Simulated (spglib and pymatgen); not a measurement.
Simulated powder pattern, Cu Kα, λ = 1.54184 Å (kinematic, ideal powder, no thermal factors, no anomalous dispersion; the 14 strongest lines at most, above 1 %, up to 2θ = 90°):

```tsv
2θ (°)	I/Imax (%)
21.86	39
24.57	19
28.01	100
29.83	52
39.01	22
42.69	19
48.40	11
48.46	9.4
48.96	14
49.87	11
51.83	35
66.94	11
70.26	8.5
84.95	8.5
```

**Question.** Pick the candidate that matches the pattern.
A. Sr6Mg23, Fm-3m (No. 225), a = b = c = 14.8621 Å, α = β = γ = 90.00°
B. Sr2Mg, I4/mmm (No. 139), a = b = 4.2364 Å, c = 14.4950 Å, α = β = γ = 90.00°
C. MgB4, Pnma (No. 62), a = 5.4695 Å, b = 4.3781 Å, c = 7.4130 Å, α = β = γ = 90.00°
D. SrI2, Pbca (No. 61), a = 7.9938 Å, b = 15.4935 Å, c = 8.2903 Å, α = β = γ = 90.00°

**Answer.** B, Sr2Mg, I4/mmm (No. 139), a = b = 4.2364 Å, c = 14.4950 Å, α = β = γ = 90.00°

Other candidates: MgB4, DFT-relaxed, Materials Project mp-365; Sr6Mg23, DFT-relaxed, Materials Project mp-30782; SrI2, DFT-relaxed, Materials Project mp-23181.

Structure: Materials Project mp-1187100, relaxed with DFT. Analysis: spglib and pymatgen, 0.01 Å.
